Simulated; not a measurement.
Species: sum formula GeHCl$_{2}$, charge 1, multiplicity 1. SMILES of the parent species: [Cl][GeH][Cl]
Coordinates optimised at B3LYP-D3(BJ)/def2-TZVP:
```
Ge
H 1 1.5238
Cl 1 2.0601 2 121.05
Cl 1 2.0601 2 121.05 3 180.00
```
Charge +1, spin multiplicity 1.

Computed values are from the program. Correlated levels leave the core frozen unless marked. No spin-orbit coupling. The frozen core is the preceding noble-gas configuration, with the filled d and f shells of earlier blocks. Non-relativistic. Basis-set limits of correlation are two-point, X^-3; Hartree-Fock from the larger set. The bracket is a focal-point correction in the basis named.

| Quantity | Result |
|---|---|
| total energy | -2995.4207 Eh at RI-MP2/CBS(def2-TZVPPD,def2-QZVPPD)+[CCSD(T)-MP2]/def2-TZVPPD |
| zero-point energy | 6.4 kcal/mol at B3LYP-D3(BJ)/def2-TZVP, harmonic |
| highest harmonic wavenumber | 2196 cm⁻¹ at B3LYP-D3(BJ)/def2-TZVP |
| entropy, 298 K, 1 atm | 70.8 cal/(mol K), RRHO at B3LYP-D3(BJ)/def2-TZVP |
| T1 diagnostic | 0.013 at CCSD/def2-TZVPPD |
